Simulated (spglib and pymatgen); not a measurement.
```
Li2HfO3
1.0
    4.82064    -2.09638     0.00000
    4.82064     2.09638     0.00000
   -0.06918     0.00000     3.20720
Li Hf O
2 1 3
Cartesian
  6.29625   0.00000   1.62666
  3.27586   0.00000   1.58054
  0.00000   0.00000   0.00000
  8.25525   0.00000   1.57368
  1.31686   0.00000   1.63353
  4.82064   0.00000   0.00000
```

Task: Compute the reciprocal basis b1, b2, b3 (a_i·b_j = 2π δ_ij).

Result: rows in 1/Å:
```
 0.6517  -1.4986   0.0141
 0.6517   1.4986   0.0141
 0.0000   0.0000   1.9591
```

Zone volume 3.827 Å⁻³.

Task: How many irreducible k-points remain of a Γ-centred 6×6×7 mesh, with time reversal?

Result: 76 of 252.

Coordinates from mp-2724101 of the Materials Project (computed, not measured). Analysis: spglib and pymatgen, 0.01 Å.
